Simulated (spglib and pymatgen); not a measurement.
```
Cs2LiScCl6
1.0
    3.72804     2.15238    12.15391
   -3.72804     2.15238    12.15391
    0.00000    -4.30477    12.15391
Cs Li Sc Cl
4 2 2 12
Cartesian
  0.00000   0.00000  31.86146
  0.00000   0.00000   4.60027
  0.00000   0.00000  25.92257
  0.00000   0.00000  10.53915
  0.00000   0.00000  21.46720
  0.00000   0.00000  14.99452
  3.72804   2.15238  12.15391
  0.00000   0.00000  18.23086
  1.71855   0.99221  19.74548
 -1.71855  -0.99221  16.71624
 -1.71855   0.99221  19.74548
  1.71855  -0.99221  16.71624
  0.00000  -1.98441  19.74548
  0.00000   1.98441  16.71624
  1.93838   1.11912  13.59475
 -1.93838  -1.11912  22.86697
 -1.93838   1.11912  13.59475
  1.93838  -1.11912  22.86697
  0.00000  -2.23824  13.59475
  0.00000   2.23824  22.86697
```

Q: Give the reciprocal lattice vectors (with 2π) and the volume of the Brillouin zone.

A: rows in 1/Å:
```
 0.8427   0.4865   0.1723
-0.8427   0.4865   0.1723
 0.0000  -0.9731   0.1723
```

Zone volume 0.4239 Å⁻³.

Q: Reduce the Γ-centred 4×4×4 Monkhorst–Pack mesh by symmetry and time reversal: how many points are left?

A: 13 of 64.

Structure: Materials Project mp-1189625, relaxed with DFT. Analysis: spglib and pymatgen, 0.01 Å.
